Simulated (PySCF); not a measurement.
Gas-phase reaction: InH + 2 InCl₃ ⇌ 3 InCl₂ + H

Energies from PySCF, thermal terms from the rigid-rotor harmonic-oscillator model, ideal gas at 1 bar. † marks an energy on the PBE0/def2-TZVP geometry and frequencies. CCSD(T) freezes the core. Open shells (unrestricted): InCl₂ (multiplicity 2), H (multiplicity 2); the rest are closed-shell singlets. In: scalar-relativistic def2 core potential, no spin-orbit coupling. InH, InCl₂: computed as isolated molecules; such fragments, hydroxides, amides, oligomers or adducts are transient or little studied in the gas. CCSD(T) isn't extrapolated to the basis-set limit; its ΔH°(298 K) is 358.7 kJ in def2-SVP and 363.4 kJ in def2-TZVPP. The harmonic model lacks anharmonicity and excited electronic states, which grow with temperature; levels with a mode under 35 cm⁻¹ are left out. Soft modes under 120 cm⁻¹ make the harmonic entropy rough for InCl₃, InCl₂.

```json
[
 {"level": "CCSD(T)/def2-SVP†", "ΔE electronic, kJ": "369", "ΔH°(298 K), kJ": "359", "ΔS°(298 K), J/K": "167", "ΔG°(1600 K), kJ": "93"},
 {"level": "HF/def2-TZVP†", "ΔE electronic, kJ": "240", "ΔH°(298 K), kJ": "230", "ΔS°(298 K), J/K": "167", "ΔG°(1600 K), kJ": "-36"},
 {"level": "r2SCAN/def2-TZVP†", "ΔE electronic, kJ": "315", "ΔH°(298 K), kJ": "305", "ΔS°(298 K), J/K": "167", "ΔG°(1600 K), kJ": "40"},
 {"level": "ωB97M-V/def2-TZVP†", "ΔE electronic, kJ": "365", "ΔH°(298 K), kJ": "356", "ΔS°(298 K), J/K": "167", "ΔG°(1600 K), kJ": "90"},
 {"level": "ωB97X-V/def2-TZVP†", "ΔE electronic, kJ": "371", "ΔH°(298 K), kJ": "362", "ΔS°(298 K), J/K": "167", "ΔG°(1600 K), kJ": "96"}
]
```
ΔH° is lowest at HF/def2-TZVP† and highest at ωB97X-V/def2-TZVP†. No reference value is set beside these.
